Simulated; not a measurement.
Zero-point energy: PBE against PBE0 for 8 period-3 main-group species (kcal/mol; each level at its own relaxed geometries; where no basis is named, def2-SVP; DFT functionals carry a dispersion term only where D3 is named).

| species | quantity | PBE | PBE0 | PBE − PBE0 |
|---|---|---|---|---|
| hexachlorodisilane, singlet | harmonic zero-point energy | 7.43 | 7.76 | -0.33 |
| Si(Me)3(NMe2), singlet | harmonic zero-point energy | 117.36 | 121.19 | -3.83 |
| Al(Me)2(OiPr), singlet | harmonic zero-point energy | 103.01 | 106.30 | -3.29 |
| Si(Me)3(Vi), singlet | harmonic zero-point energy | 93.18 | 96.14 | -2.96 |
| Al2(mu-H)2(Me)4, singlet | harmonic zero-point energy | 97.38 | 100.33 | -2.95 |
| bis(trichlorosilyl)methane, singlet | harmonic zero-point energy | 23.81 | 24.64 | -0.84 |
| [Al(OH2)6]3+, singlet | harmonic zero-point energy | 95.03 | 98.61 | -3.58 |
| Al2(mu-Me)2(Me)4, singlet | harmonic zero-point energy | 131.50 | 135.51 | -4.01 |

Over these rows PBE lies above PBE0 in 0 and below it in 8. Mean signed difference -2.72 kcal/mol (median -3.13), mean absolute 2.72 kcal/mol. Range: -4.01 (Al2(mu-Me)2(Me)4, singlet) to -0.33 (hexachlorodisilane, singlet); the mean absolute value is 3.2 % of the mean PBE0 value.

PBE0 is itself an approximate functional, so these are differences between two approximations. How the rows were picked: each rests on the lowest structure that PBE0 found for a species, here main-group singlets alone, and only if it has the bonds drawn (isomer and cluster sets apart). 21 such values of this class stand on points that pass the checks (modes over 15 cm⁻¹, clear bonding, no singlet with degenerate open orbitals and, where defined, T1 under 0.022 for singlets or 0.03 for open shells and <S²> within 0.1 of the pure value); species with a large T1 in CCSD(T) are not taken. For 20 of them PBE reaches like points (same bonds, angles within 12°, torsions within 30°, angle sums at three-coordinate atoms within 8°) that pass too; the other 1 are left out, so the spread may be understated. These 8, one a species, are a random draw from those not tabulated elsewhere. Differences are taken before rounding.
